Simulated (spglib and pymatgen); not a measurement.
```
Eu(Sb3Ru)4
1.0
   -4.67059     4.67059     4.67059
    4.67059    -4.67059     4.67059
    4.67059     4.67059    -4.67059
Eu Sb Ru
1 12 4
Direct
  0.00000   0.00000   0.00000
  0.34191   0.18348   0.84157
  0.65809   0.81652   0.15843
  0.34191   0.50034   0.15843
  0.65809   0.49966   0.84157
  0.84157   0.34191   0.18348
  0.15843   0.65809   0.81652
  0.15843   0.34191   0.50034
  0.84157   0.65809   0.49966
  0.18348   0.84157   0.34191
  0.81652   0.15843   0.65809
  0.50034   0.15843   0.34191
  0.49966   0.84157   0.65809
  0.00000   0.00000   0.50000
  0.50000   0.50000   0.50000
  0.00000   0.50000   0.00000
  0.50000   0.00000   0.00000
```

**Question.** Compute the reciprocal basis b1, b2, b3 (a_i·b_j = 2π δ_ij).

**Answer.** rows in 1/Å:
```
0.0000  0.6726  0.6726
0.6726  0.0000  0.6726
0.6726  0.6726  0.0000
```

Zone volume 0.6086 Å⁻³.

**Question.** Reduce the Γ-centred 5×5×5 Monkhorst–Pack mesh by symmetry and time reversal: how many points are left?

**Answer.** 11 of 125.

The structure is the DFT-relaxed one (GGA, GGA+U or r2SCAN) of Materials Project entry mp-20855. By spglib and pymatgen, symprec 0.01 Å.
